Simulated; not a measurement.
## Input and output of a self-consistent single point for Ag3Te4P (P1, 8 atoms in the cell) (unnamed code)

Method: PBE (plane waves, PAW; the unnamed code).

Input as run:

Input for the unnamed code:
```yaml
crystal:
  lattice:
    - [6.525256, 0.000000, 0.000000]
    - [0.000000, 6.525256, 0.000000]
    - [0.000000, 0.000000, 6.525256]
  atoms:
    - { symbol: P, position: [-0.003244, -0.001417, 0.000433] }
    - { symbol: Ag, position: [0.501576, 0.001918, -0.000924] }
    - { symbol: Ag, position: [0.002431, -0.003002, 0.494761] }
    - { symbol: Ag, position: [0.003774, 0.504106, -0.002468] }
    - { symbol: Te, position: [0.237526, 0.238496, 0.240230] }
    - { symbol: Te, position: [0.236486, 0.763881, 0.761269] }
    - { symbol: Te, position: [0.762291, 0.234217, 0.765641] }
    - { symbol: Te, position: [0.759159, 0.761800, 0.241059] }
basis:
  ecutwfc: 420.0
kpoints:
  mp_grid:
    grid: [3, 3, 3]
hamiltonian:
  xc: pbe
  pseudopotentials:
    kind: paw
scf:
  occupations:
    method: methfessel_paxton
    width: 0.1
output:
  forces: true
  eigenvalues: true
  stress: true
```

Output, abridged:

```
WARN dft: RAYON_NUM_THREADS=1 ignored (pool sized by the plan → 1); use --threads N
Pseudopotentials: kind: paw
Pseudopotential: P, paw, valence charge 5
Pseudopotential: Ag, paw, valence charge 19
Pseudopotential: Te, paw, valence charge 16
Crystal: 8 atoms, lattice volume = 277.839 Å³
Basis set: ecut = 420 eV, 5449 PW (Γ), exchange–correlation on 90×90×90 points (8 copies of the dense FFT grid, shifted against one another)
Bands: 76, of which v1, the nominal top of the filled ones, is band 63 counted from 1 (62 counted from 0)
Symmetry: 1 space group operations
Space group: P1 (ITA 1), of the structure as read, at distance tolerance 6.5e-5 Å
k-points: 14 of 27 (time reversal used)
Initial density: superposition of atomic densities (neutral atoms: chi_scale 0, normalization atom), corrected by the library's trained network
Initial wavefunctions: pseudopotential atomic-orbital guess
Eigensolver: davidson
Functional: x = pbe(κ = 0.804, μ = 0.2195149727645171), c = pbe(β = 0.06672455060314922)
SCF iter   1: F=—  HF=-51445.631205 eV  |F-HF|=—  |Δ(HF+E_count)|=         —  Δρ=2.17e-3  dr2=4.34e-2  ethr=1.77e-3  ⟨swp⟩=6.6  Hψ=4211  notcnv=0  defer=28
all-band conjugate gradients solve this SCF's bands
preconditioner: auto → LDOS
SCF iter   2: F=—  HF=-51445.628942 eV  |F-HF|=—  |Δ(HF+E_count)|=   2.26e-3  S|Δr|=    0.00e0  Δρ=1.71e-3  dr2=1.10e-2  ethr=3.44e-5  ⟨swp⟩=2.9  Hψ=2061  notcnv=0  defer=89
SCF iter   3: F=—  HF=-51445.627150 eV  |F-HF|=—  |Δ(HF+E_count)|=   1.79e-3  S|Δr|=    0.00e0  Δρ=8.25e-4  dr2=3.24e-3  ethr=8.71e-6  ⟨swp⟩=2.1  Hψ=1686  notcnv=0  defer=89
SCF iter   4: F=—  HF=-51445.626535 eV  |F-HF|=—  |Δ(HF+E_count)|=   6.14e-4  S|Δr|=    0.00e0  Δρ=3.94e-4  dr2=9.32e-4  ethr=2.57e-6  ⟨swp⟩=2.0  Hψ=1684  notcnv=0  defer=89
SCF iter   5: F=—  HF=-51445.626414 eV  |F-HF|=—  |Δ(HF+E_count)|=   1.22e-4  S|Δr|=    0.00e0  Δρ=2.83e-4  dr2=4.21e-4  ethr=7.40e-7  ⟨swp⟩=2.0  Hψ=1049  notcnv=0  defer=89
SCF iter   6: F=—  HF=-51445.626338 eV  |F-HF|=—  |Δ(HF+E_count)|=   7.60e-5  S|Δr|=    0.00e0  Δρ=1.43e-4  dr2=1.37e-4  ethr=3.34e-7  ⟨swp⟩=2.1  Hψ=1268  notcnv=0  defer=89
SCF iter   7: F=—  HF=-51445.626322 eV  |F-HF|=—  |Δ(HF+E_count)|=   1.57e-5  S|Δr|=    0.00e0  Δρ=8.85e-5  dr2=3.38e-5  ethr=1.09e-7  ⟨swp⟩=2.0  Hψ=1643  notcnv=0  defer=89
SCF iter   8: F=—  HF=-51445.626278 eV  |F-HF|=—  |Δ(HF+E_count)|=   4.38e-5  S|Δr|=    0.00e0  Δρ=2.70e-5  dr2=3.19e-6  ethr=2.69e-8  ⟨swp⟩=2.0  Hψ=1687  notcnv=0  defer=89
SCF iter   9: F=—  HF=-51445.626278 eV  |F-HF|=—  |Δ(HF+E_count)|=   2.78e-8  S|Δr|=    0.00e0  Δρ=6.14e-6  dr2=1.88e-7  ethr=2.53e-9  ⟨swp⟩=2.3  Hψ=1690  notcnv=0  defer=89
SCF iter  10: F=-51445.626278 eV  HF=-51445.626278 eV  |F-HF|=2.77e-8  |Δ(HF+E_count)|=   1.48e-7  S|Δr|=    0.00e0  Δρ=2.55e-6  dr2=4.57e-8  ethr=7.94e-11  ⟨swp⟩=12.2  Hψ=5575  notcnv=0
SCF 1 converged in 10 iterations: F = -51445.626278 eV  dr2 = 4.57e-8
SCF converged after 10 iterations
Stability not checked (fill_not_monotonic)
Free energy (F): -51445.626278 eV
Harris-Foulkes:  -51445.626278 eV  (|F-HF|=2.77e-8)
Internal energy: -51445.606303 eV  (E = F + TS)
E sigma→0 (E₀):  -51445.621284 eV
Entropy (-TS):   -0.019975 eV (-2.497 meV/atom)
Fermi energy:    6.270205 eV
Step filling:    the computed levels leave a gap of 0.0245 eV = 0.2 smearing widths
--- Per-component energies (eV) ---
  E_band       = -2468.881836
  E_kinetic    = 2369.062777
  E_local      = -18599.757874  (includes V_loc(G=0)·N_el)
  E_nonlocal   = -964.822749
  E_hartree    = 9333.801464
  E_xc         = -1107.606586
  E_vxc        = -1174.286532  (∫ρ·V_xc dr)
  E_paw        = -30927.731212  (= ΣΔE_a)
  E_vpaw       = -2766.671313  (= ΣTr[D̂ρ^β])
  E_aug_tail   = 0.000229  (compensation charges beyond the density's cutoff)
  E_ewald      = -11548.552352
  E_smearing   = -0.019975  (= −TS)
  E_closure    = 0.000000  (closes the sum)
  Σ components = -51445.626278   (vs F -51445.626278, Δ=0.00e0)
--- Forces (eV/Å), atoms counted from 1 ---
  atom   1  P      0.08974064     0.01579289     0.07875440
  atom   2  Ag    -0.11832265    -0.04633550     0.07012765
  atom   3  Ag    -0.06519732     0.06221322     0.08864993
  atom   4  Ag    -0.07864261    -0.07634996     0.06857106
  atom   5  Te    -0.00619585     0.02697327    -0.13531889
  atom   6  Te     0.06126543     0.04634655     0.01290984
  atom   7  Te     0.14858515     0.06956388    -0.09957860
  atom   8  Te    -0.03123233    -0.09821383    -0.08411094
  max |Σ_I F_I| component: 9.49e-6 eV/Å
--- Stress (GPa, compression-positive) ---
        0.458468       0.247421      -0.089064
        0.247421       0.415589      -0.305849
       -0.089064      -0.305849       0.458436
  P = ⅓ Tr σ = 0.4442 GPa (4.442 kbar)
  The stress holds the Pulay correction. Without it, at fixed plane waves, as pw.x and ABINIT print it: P = 0.4153 GPa
--- Band table (eV; the first three rows and the last of 14) ---
  k-point 0: bands = ["-84.9862", "-84.9775", "-84.9523", "-48.5204", "-48.5118", "-48.4860", "-48.4613", "-48.4534", "-48.4523", "-48.4454", "-48.4266", "-48.4220", "-30.3058", "-30.3001", "-30.2703", "-30.2641", "-30.2596", "-30.2577", "-30.2569", [...]
  k-point 1: bands = ["-84.9862", "-84.9775", "-84.9523", "-48.5204", "-48.5118", "-48.4860", "-48.4613", "-48.4534", "-48.4523", "-48.4454", "-48.4266", "-48.4220", "-30.3058", "-30.3001", "-30.2703", "-30.2641", "-30.2596", "-30.2577", "-30.2569", [...]
  k-point 2: bands = ["-84.9862", "-84.9775", "-84.9523", "-48.5204", "-48.5118", "-48.4860", "-48.4613", "-48.4534", "-48.4523", "-48.4454", "-48.4266", "-48.4220", "-30.3058", "-30.3001", "-30.2703", "-30.2642", "-30.2596", "-30.2578", "-30.2569", [...]
  k-point 13: bands = ["-84.9862", "-84.9775", "-84.9523", "-48.5204", "-48.5118", "-48.4860", "-48.4613", "-48.4534", "-48.4523", "-48.4454", "-48.4266", "-48.4220", "-30.3058", "-30.3001", "-30.2703", "-30.2641", "-30.2595", "-30.2577", [...]
```

The run converged in 10 iterations.

The starting cell was generated: these elements placed on a structure prototype, without a prior relaxation; it need not be a known phase or ordering of this composition. Its atoms were displaced at random from the sites of space group no. 215. Spin-orbit coupling is off. The unnamed code's pressure includes its estimate of the finite-basis (Pulay) stress. The run gives no clean gap (levels at the Fermi energy touch, overlap or are partly filled at this smearing), which alone does not show that the compound is a metal.
